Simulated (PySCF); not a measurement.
Gas-phase reaction: 3 C2F4 → 2 CF + 2 C2F5

Energies from PySCF, thermal terms from the rigid-rotor harmonic-oscillator model, ideal gas at 1 bar. † marks an energy on the PBE0/def2-TZVP geometry and frequencies; other levels use their own. MP2 and CCSD(T) freeze the core. 6-31G* has spherical d functions here. Open shells (unrestricted): CF (multiplicity 2), C2F5 (multiplicity 2); the rest are closed-shell singlets. Spin-orbit splitting is ignored; it lowers the true energy and changes the entropy of CF. C2F5: computed as isolated molecules; such fragments, hydroxides, amides, oligomers or adducts are transient or little studied in the gas. MP2 isn't extrapolated to the basis-set limit. CCSD(T) isn't extrapolated to the basis-set limit.

r2SCAN/def2-TZVP† gives ΔH°(298 K) = 689 kJ.

Question: What do CCSD(T)/def2-SVP†, MP2/def2-SVP†, HF/6-31G* give?

Answer: CCSD(T)/def2-SVP†: 666 kJ; MP2/def2-SVP†: 704 kJ; HF/6-31G*: 364 kJ. For scale, ΔH°(298 K) is 689 kJ at this level, 710 kJ at ωB97M-V/def2-TZVP†, and runs from 364 to 905 kJ over the 18 levels computed.
